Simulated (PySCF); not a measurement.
Gas-phase reaction: 4 GaH(CH3)2 + H2 + 2 C2H3 (vinyl) = 4 Ga(CH3)3

Computed with PySCF and rigid-rotor harmonic-oscillator thermochemistry at 1 bar. † marks an energy on the PBE0/def2-TZVP geometry and frequencies; other levels use their own. 6-31G* has spherical d functions here. Open shells (unrestricted): C2H3 (vinyl) (multiplicity 2); the rest are closed-shell singlets. B3LYP is the form with VWN-RPA correlation. Ga: all electrons, no relativistic terms. Methyl groups turn as free rotors in GaH(CH3)2, Ga(CH3)3. GaH(CH3)2: computed as isolated molecules; such fragments, hydroxides, amides, oligomers or adducts are transient or little studied in the gas. The harmonic model lacks anharmonicity and excited electronic states, which grow with temperature; levels with a mode under 35 cm⁻¹ are left out.

| level | ΔE electronic, kJ | ΔH°(298 K), kJ | ΔS°(298 K), J/K | ΔG°(800 K), kJ |
|---|---|---|---|---|
| B3LYP/6-31G* | -841 | -766 | -453 | -398 |
| B3LYP/def2-TZVP† | -810 | -738 | -452 | -373 |
| BLYP/def2-TZVP† | -773 | -701 | -452 | -335 |
| M06-2X/def2-TZVP† | -892 | -820 | -452 | -455 |
| PBE/def2-SVP | -864 | -792 | -451 | -427 |
| PBE/def2-TZVP† | -855 | -783 | -452 | -417 |
| PBE0/def2-QZVP† | -876 | -804 | -452 | -438 |
| PBE0/def2-SVP† | -887 | -815 | -452 | -450 |
| PBE0/def2-TZVP | -876 | -804 | -452 | -438 |
| ωB97M-V/def2-TZVP† | -880 | -808 | -452 | -442 |
| ωB97X-V/def2-TZVP† | -888 | -816 | -452 | -451 |
ΔH° is lowest at M06-2X/def2-TZVP† and highest at BLYP/def2-TZVP†. No reference value is set beside these.
